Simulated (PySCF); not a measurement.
Gas-phase reaction: 2 GaNH₂ → GaH₃ + GaH + N₂

Method: PySCF energies plus ideal-gas RRHO corrections (1 bar). † marks an energy on the PBE0/def2-TZVP geometry and frequencies; other levels use their own. MP2 and CCSD(T) freeze the core. 6-31G* has spherical d functions here. All species are closed-shell singlets. B3LYP is the form with VWN-RPA correlation. Ga: all electrons, no relativistic terms. GaNH₂, GaH₃, GaH: computed as isolated molecules; such fragments, hydroxides, amides, oligomers or adducts are transient or little studied in the gas. MP2 isn't extrapolated to the basis-set limit; its ΔH°(298 K) is 107.1 kJ in def2-SVP and 157.6 kJ in def2-TZVPP. CCSD(T) isn't extrapolated to the basis-set limit; its ΔH°(298 K) is 101.7 kJ in def2-SVP and 143.0 kJ in def2-TZVPP. The harmonic model lacks anharmonicity and excited electronic states, which grow with temperature; levels with a mode under 35 cm⁻¹ are left out.

ΔH° and ΔS° at 298 K: B3LYP/6-31G* 146 kJ, 106 J/K; BLYP/def2-TZVP† 162 kJ, 107 J/K; CCSD(T)/def2-SVP† 102 kJ, 107 J/K; HF/def2-TZVP† 81 kJ, 107 J/K; MP2/def2-SVP† 107 kJ, 107 J/K.

With the heat capacities included, give log10 K (1 bar) at 500, 1000, 1200, 1400, 1800 K from B3LYP/6-31G*, BLYP/def2-TZVP†, CCSD(T)/def2-SVP†, HF/def2-TZVP†, MP2/def2-SVP†.


| T (K) | B3LYP/6-31G* | BLYP/def2-TZVP† | CCSD(T)/def2-SVP† | HF/def2-TZVP† | MP2/def2-SVP† |
|---|---|---|---|---|---|
| 500 | -9.8 | -11.3 | -5.0 | -2.8 | -5.6 |
| 1000 | -2.1 | -2.8 | 0.3 | 1.4 | 0.0 |
| 1200 | -0.8 | -1.4 | 1.2 | 2.1 | 1.0 |
| 1400 | 0.1 | -0.4 | 1.9 | 2.6 | 1.7 |
| 1800 | 1.4 | 1.0 | 2.7 | 3.3 | 2.6 |
